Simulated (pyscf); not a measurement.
F–GeH₃ (SMILES [F][GeH3]) + H₂B–NH₂ (SMILES BN) → H₂B–NH–GeH₃ (SMILES B[NH][GeH3]) + HF (SMILES F) (four-centre exchange; singlet surface; F–Ge, H–N broken, Ge–N, F–H formed). Structures and frequencies: ωB97X-D3(BJ)/def2-SVP in PySCF. Energies in kcal/mol from the separated reactants.

```tsv
level	barrier	reaction energy
ωB97X-D3(BJ)/def2-TZVP	34.2	+14.0
PBE/def2-TZVP	32.8	+16.0
r²SCAN/def2-TZVP	(withheld)	+16.3
B3LYP-D3(BJ)/def2-TZVP	(withheld)	(withheld)
M06-2X/def2-TZVP	35.2	+15.6
ωB97M-D3(BJ)/def2-TZVP	35.9	+15.3
```

### Question
Fill in the missing entries.

### Answer

- r²SCAN/def2-TZVP, barrier: 33.6
- B3LYP-D3(BJ)/def2-TZVP, barrier: 35.4
- B3LYP-D3(BJ)/def2-TZVP, reaction energy: +15.8

The functionals in the table span 3.0 kcal/mol in this barrier, from PBE to ωB97M-D3(BJ)/def2-TZVP. On the product side the descent ends in a complex, 5.5 kcal/mol under the separated species and 25.8 kcal/mol under the saddle at ωB97X-D3(BJ)/def2-TZVP. One saddle was located; it need not be the lowest between these sides. Elements up to Kr have no core potential and no relativistic terms here.
